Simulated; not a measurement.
# Where F_S puts its levels in the gap of LuSF (R-3m)

Charge states of F_S in LuSF (R-3m), set against the band edges. Model: a cell of 36 host atoms with 1 S taken out and 1 F put in.

Method: place-levels on PBEsol runs: charge-transition levels and formation energies with image-charge correction and potential alignment at the atomic sites.

Most raw output is cut from this account.

## 1. Starting point

The cell holds 36 atoms: 12 Lu, 11 S and 13 F. Cell: a = 7.767 Å, b = 11.650 Å, c = 8.535 Å, α = 76.9°, β = 76.9°, γ = 60.0°. It derives from LuSF (space group R-3m). Nearest the centre at fractional (0.696, 0.464, 0.826): F27 at 0.00 Å, Lu25 at 2.66 Å, Lu31 at 2.66 Å, Lu7 at 2.66 Å, Lu26 at 2.69 Å, F30 at 3.21 Å, F24 at 3.21 Å, F12 at 3.21 Å.

As a file:

```xyz
36
Lattice="-3.8834 6.7263 0.0000 -11.6503 0.0000 0.0000 -1.9417 1.1210 8.2356" Properties=species:S:1:pos:R:3 pbc="T T T"
Lu    0.0000    0.0000    0.0000
Lu   -3.8834    2.2421    4.1178
S    -3.8834    2.2421    6.8058
S    -3.8834    2.2421    1.4297
F    -1.9417    1.1210    3.7333
F    -5.8251    3.3631    4.5023
Lu   -3.8834    0.0000    0.0000
Lu   -7.7669    2.2421    4.1178
S    -7.7669    2.2421    6.8058
S    -7.7669    2.2421    1.4297
F    -5.8251    1.1210    3.7333
F    -9.7086    3.3631    4.5023
Lu   -7.7669    0.0000    0.0000
Lu  -11.6503    2.2421    4.1178
S   -11.6503    2.2421    6.8058
S   -11.6503    2.2421    1.4297
F    -9.7086    1.1210    3.7333
F   -13.5920    3.3631    4.5023
Lu   -1.9417    3.3631    0.0000
Lu   -5.8251    5.6052    4.1178
S    -5.8251    5.6052    6.8058
S    -5.8251    5.6052    1.4297
F    -3.8834    4.4842    3.7333
F    -7.7669    6.7263    4.5023
Lu   -5.8251    3.3631    0.0000
Lu   -9.7086    5.6052    4.1178
F    -9.7086    5.6052    6.8058
S    -9.7086    5.6052    1.4297
F    -7.7669    4.4842    3.7333
F   -11.6503    6.7263    4.5023
Lu   -9.7086    3.3631    0.0000
Lu  -13.5920    5.6052    4.1178
S   -13.5920    5.6052    6.8058
S   -13.5920    5.6052    1.4297
F   -11.6503    4.4842    3.7333
F   -15.5337    6.7263    4.5023
```

The host's dielectric constants go in as inputs: (5.19, 5.19, 5.23) for the electrons alone, (15.67, 15.67, 13.53) with the ions, computed on the host (DFPT, PBEsol).

The cell's shortest repeat is 7.8 Å.

## 2. Charge states

A transition level is the Fermi level at which two charge states cost the same, so each charge needs its own total energy, at its own relaxed structure.

Each atom starts 0.05 Å or so off its site in a random direction. Forces are taken at the zone centre alone. The cell holds 1 electron fewer than the neutral one, with a uniform background that keeps it neutral on the whole.

One state's input; the others differ in charge, spin, start and seed, and in occupations where the table says so.

qp1.relax/input.yaml reads:

```yaml
crystal:
  lattice:
    - [-1.94171548, 3.36314986, 0.0]
    - [-3.88343095, 0.0, 0.0]
    - [-1.94171548, 1.12104995, 8.23559399]
  atoms:
    - { symbol: Lu, position: [0.0, 0.0, 0.0] }
    - { symbol: Lu, position: [0.5, 0.5, 0.5] }
    - { symbol: S, position: [0.39120186, 0.39120186, 0.82639443] }
    - { symbol: S, position: [0.60879814, 0.60879814, 0.17360557] }
    - { symbol: F, position: [0.18222964, 0.18222964, 0.45331109] }
    - { symbol: F, position: [0.81777036, 0.81777036, 0.54668891] }
  supercell: [2, 3, 1]
  defects: [{ substitution: { at: 26, symbol: F } }]
total_charge: 1
basis:
  ecutwfc: 420
  xc_grid: 2
hamiltonian:
  xc: pbesol
kpoints:
  mp_grid: { grid: [1, 1, 1] }
scf:
  occupations: { method: fixed }
  max_iter: 100
output:
  forces: true
  charged_corrections:
    epsilon: [5.19, 5.19, 5.23]
    static_epsilon: [15.67, 15.67, 13.53]
relax:
  f_tol: 0.03
  max_steps: 80
  random_displacement: { amplitude: 0.05, seed: 4233 }
checkpoint:
  write: "../qp1.relax.run"
  compress: false
  write_wavefunctions: true
  write_every: 100000
```

Command:

```
$ dft run input.yaml --threads 4 --pin off --max-ram 6594MiB --backend cpu --events-out ev --progress --plain --runs-dir out
```

Defect states can disperse in a cell of this size, so the energy is taken again at a 2×2×2 shifted mesh, on the relaxed structure.

The run of this state that the levels use, under PBEsol:

qp1.point/input.yaml reads:

```yaml
crystal:
  checkpoint: "../qp1.relax.run"
  host: checkpoint
total_charge: 1
basis:
  ecutwfc: 420
  xc_grid: 2
hamiltonian:
  xc: pbesol
kpoints:
  mp_grid: { grid: [2, 2, 2], shift: [0.5, 0.5, 0.5] }
scf:
  occupations: { method: fermi_dirac, width: 0.01 }
  max_iter: 100
output:
  forces: true
  eigenvalues: true
  charged_corrections:
    epsilon: [5.19, 5.19, 5.23]
    static_epsilon: [15.67, 15.67, 13.53]
    defect_position: [0.695529, 0.463686, 0.826826]
  eigenstates: { localisation: true }
  populations: true
  band_densities: [{ bands: [v1, v1] }, { bands: [c1, c1] }]
  write_density: true
  write_potential: true
  volumetric_format: npy
checkpoint:
  read: "../qp1.relax.run"
  write: "../qp1.point.run"
  compress: false
  write_wavefunctions: false
  write_every: 100000
```

Relaxations under PBEsol at the zone centre alone; times on 4 threads of Arm Neoverse V2, shared host:

```
charge  moment (μB)  occupations    outcome  steps  largest displacement against the far atoms (Å)     time
     0            1        fixed  converged     11                                            0.66  1.9 min
    +1            0        fixed  converged     10                                            0.62     46 s
```

Single points under PBEsol at a 2×2×2 shifted mesh; times on 4 threads of Arm Neoverse V2, shared host:

```
charge  moment (μB)  occupations    outcome     time
     0            1  fermi-dirac  converged  3.1 min
    +1            0  fermi-dirac  converged     71 s
```

Distances (Å) from F27 to the nearest atoms after relaxation with PBEsol:

```
charge  moment (μB)       1.       2.       3.      4.      5.      6.
     0            1  Lu 2.33  Lu 2.38  Lu 2.43  S 3.15  S 3.16  S 3.16
    +1            0  Lu 2.37  Lu 2.38  Lu 2.42  S 3.13  S 3.18  S 3.18
```

## 3. place-levels, PBEsol

A charged cell interacts with its images and the background, and its potential has another zero than the host's. place-levels removes the first by a point-charge model, screened by the static dielectric constant since the ions have relaxed around the charge, and the second by comparing potentials at atoms far from the defect.

The host is a run of the defect-free crystal in the same cutoffs, grids and k-points, so that basis and sampling errors cancel in part in the differences. The host is run in a cell of 18 atoms on a matching mesh. Its band edges are searched through the zone by a band path, so the gap is smaller than, or equal to, that on the mesh. Chemical potentials are energies per atom of S (S12 rings, Pnnm, not the stable S8 form) and F (F2 molecule), run with the same functional and cutoff.

levels.point.yaml reads:

```yaml
host:
  run: host.point.run
states: [q0_M1.point.run, qp1.point.run]
geometry_from:
  q0_M1.point.run: q0_M1.relax.run
  qp1.point.run: qp1.relax.run
  host.point.run: host.relax.run
chemical_potentials:
  S:
    energy: -884.879081
    dataset: "<sha256 of the dataset>"
  F:
    energy: -797.642924
    dataset: <sha256 of the dataset>
```

Command:

```
$ dft place-levels levels.point.yaml -- --threads 4 --pin off --max-ram 6594MiB
```

Wall time 0.12 s (4 threads of Arm Neoverse V2, shared host).

Under PBEsol the gap is 2.12 eV, (+1/0) 2.17 (outside the gap) (with band filling) eV.

Levels between the charges placed, in eV above the valence top:

```
        gap (eV)  (+1/0)
PBEsol      2.12    2.17
```

Corrections by state:

```
charge  moment (μB)  image terms and alignment (eV)  band filling (eV)                                  ε used  over the lowest of its charge, as the program ranks them, band filling apart (eV)
    +1          0.0                          -0.020                  -  principal values (13.53, 15.67, 15.67)                                                                              0.000
     0          1.0                           0.000             -0.282                                       -                                                                              0.000
```

From the program's caveats on the states, each cut to its opening words:

- charge +1: how wide its charge is, is not read beside other atoms or cores, and a band state would take no correction
- charge +1: its alignment with the host at atomic sites is doubtful: the mean over the far sites moves by +0.0595 eV from their farther parts to their nearer, more than [...]
- charge +1: the host's ions (past the first shell or, of a walk that freed a part, those that it held) aren't shown at rest: they stand up to 0.175 Å off their sites, 1.59 [...]
- charge +1: its displacements don't fall off away from the defect: farther atoms stand 0.074 Å off the host's places
- charge 0 (1 μB): a band-filling correction moves a carrier to the host's band edge, which changes its energy by -0.282 eV
- charge 0 (1 μB): the far atoms show a dipole or second moment of the defect's charge, for which the correction takes or leaves out 0.059 eV: further moments aren't read, and [...]
- charge 0 (1 μB): its displacements don't fall off away from the defect: farther atoms stand 0.066 Å off the host's places
- charge 0 (1 μB): its moments are held at its close (magnetization.spin_locking), by a field of 0.034 eV a Bohr magneton, and its energy and levels are of the state that this [...]

Formation energies (eV), elemental references (Δμ(S) = 0.00 eV, Δμ(F) = 0.00 eV):

```
charge  Fermi level at the valence top  at the conduction bottom
    +1                           -3.02                     -0.90
     0                           -0.85                     -0.85
```

## 4. Placing the levels, r2SCAN

r2SCAN on the same structure is run to see how far the result rests on the functional, though not on the errors that semilocal functionals share; the sampling changes too, to the zone centre alone, so differences hold both changes.

qp1.r2scan/input.yaml, as its differences from qp1.point/input.yaml of step 2:

```diff
@@ -5,8 +5,8 @@
 basis:
-  ecutwfc: 420
+  ecutwfc: 500
   xc_grid: 2
 hamiltonian:
-  xc: pbesol
+  xc: r2scan
 kpoints:
-  mp_grid: { grid: [2, 2, 2], shift: [0.5, 0.5, 0.5] }
+  mp_grid: { grid: [1, 1, 1] }
 scf:
@@ -27,5 +27,5 @@
   volumetric_format: npy
+  elf: true
 checkpoint:
-  read: "../qp1.relax.run"
-  write: "../qp1.point.run"
+  write: "../qp1.r2scan.run"
   compress: false
```

Elapsed: 17 s, on 4 threads; peak memory 1.2 GiB; 65 s of CPU time.

levels.r2scan.yaml reads:

```yaml
host:
  run: host.r2scan.run
states: [q0_M1.r2scan.run, qp1.r2scan.run]
geometry_from:
  q0_M1.r2scan.run: q0_M1.relax.run
  qp1.r2scan.run: qp1.relax.run
  host.r2scan.run: host.relax.run
```

Command:

```
$ dft place-levels levels.r2scan.yaml -- --threads 4 --pin off --max-ram 6594MiB
```

Run time: 0.11 s. Hardware: 4 threads.

Under r2SCAN the gap is 2.59 eV, (+1/0) 2.67 (outside the gap) (with band filling) eV; the stage before (PBEsol, at other k-points) gave a gap of 2.12 eV and levels within 0.50 eV of these.

## 5. place-levels, LDA

LDA on the same structure is run to see how far the result rests on the functional, though not on the errors that semilocal functionals share.

qp1.lda/input.yaml reads:

```yaml
crystal:
  checkpoint: "../qp1.relax.run"
  host: checkpoint
total_charge: 1
basis:
  ecutwfc: 420
  xc_grid: 2
hamiltonian:
  xc: lda
kpoints:
  mp_grid: { grid: [1, 1, 1] }
scf:
  occupations: { method: fermi_dirac, width: 0.01 }
  max_iter: 100
output:
  forces: true
  eigenvalues: true
  charged_corrections:
    epsilon: [5.19, 5.19, 5.23]
    static_epsilon: [15.67, 15.67, 13.53]
    defect_position: [0.695529, 0.463686, 0.826826]
checkpoint:
  write: "../qp1.lda.run"
  compress: false
  write_wavefunctions: false
  write_every: 100000
```

Run time: 8.6 s. Hardware: 4 threads; peak memory 0.81 GiB.

levels.lda.yaml reads:

```yaml
host:
  run: host.lda.run
states: [q0_M1.lda.run, qp1.lda.run]
geometry_from:
  q0_M1.lda.run: q0_M1.relax.run
  qp1.lda.run: qp1.relax.run
  host.lda.run: host.relax.run
```

Command:

```
$ dft place-levels levels.lda.yaml -- --threads 4 --pin off --max-ram 6594MiB
```

It took 0.11 s on 4 threads.

Under LDA the gap is 1.95 eV, (+1/0) 1.97 (outside the gap) (with band filling) eV; the stage before (r2SCAN) gave a gap of 2.59 eV and levels within 0.71 eV of these.

## 6. What a wrong or other choice does

In this try the input is made faulty on purpose, to show what that does.

Another version of the file is tried.

levels.try0.yaml is levels.point.yaml with these lines changed:

```diff
-  run: host.point.run
+  run: q0_M1.point.run
```

Command:

```
$ dft place-levels levels.try0.yaml -- --threads 4 --pin off --max-ram 6594MiB
```

Elapsed: 0.01 s, on 4 threads of Arm Neoverse V2, shared host.

The change: a defect cell named as host.

No levels were formed: the file was rejected.

## 7. Cost and result

Levels between neighbouring charges, in eV above each run's own valence top:

```
                                                gap (eV)  (+1/0)  CPU time a state at this stage (restarts are quicker than cold starts)
                    PBEsol, 2×2×2 shifted mesh      2.12    2.17                                                                 8.4 min
r2SCAN on PBEsol structures, zone centre alone      2.59    2.67                                                                 2.8 min
   LDA on PBEsol structures, zone centre alone      1.95    1.97                                                                    65 s
```

## 8. Outcome

```yaml
gap_of_the_host: 2.12 eV (PBEsol)
level_plus_1_over_0: 2.17 eV above the valence top, past the conduction bottom (2.45 eV above the valence top without the band-filling term)
lowest_of_the_charges_placed_just_above_the_valence_top_0p02_ev: +1
lowest_of_the_charges_placed_just_below_the_conduction_bottom_0p02_ev: +1
lowest_formation_energy_at_mid_gap_of_the_charges_run_elemental_references: -1.96 eV
```

Of the charges placed (0 and +1), +1 is the lowest from 0.02 eV above the valence top to 0.02 eV below the conduction bottom, a gap of 2.12 eV. Charges above +1 and below 0 were not placed, so these runs say nothing of levels that involve them. States placed: +1 at 0 μB; 0 at 1 μB. Other spin states or structures, where not listed, weren't placed. The program finds carriers beyond a band edge of the host and adds a band-filling term at charge 0 (-0.28 eV); steps to such a charge show no bound level, and a defect level inside a band would be read the same way. The lowest formation energy (elemental references) is negative across the gap, so the defect would form by itself: these chemical potentials lie beyond what competing compounds allow, or the host is unstable against it. The program doubts the alignment of potentials for at least one state, a sign that the cell is small. Limits: the images are only 7.8 Å apart; PBEsol makes the gap too small and tends to spread out bound carriers; where a gas molecule sets a chemical potential or the host's formation energy, its binding is uncorrected; spin–orbit coupling, which can matter with heavy atoms, is left out; force components of up to 0.28 eV/Å remain in a run at the final settings.

[Logs are printed without paths, hosts, clocks, repeated set-up lines and the standing remarks that a program may print on its own settings, such as how far it seeks lower states.]

[Hosts, paths, dates, database ids (printed as entryN), source tags and the programs' standing remarks are cut or masked in the printed files.]

[Where a table of states has a column of steps, it counts the stored structures, which are thinned; the runs took as many ionic steps or more.]

[A defect's name tells the site on which it was built; relaxed atoms can leave that site.]

[For some hosts the program warned that the k-mesh of the response run may be too coarse for force constants and the static dielectric constant; such warnings are not shown here.]
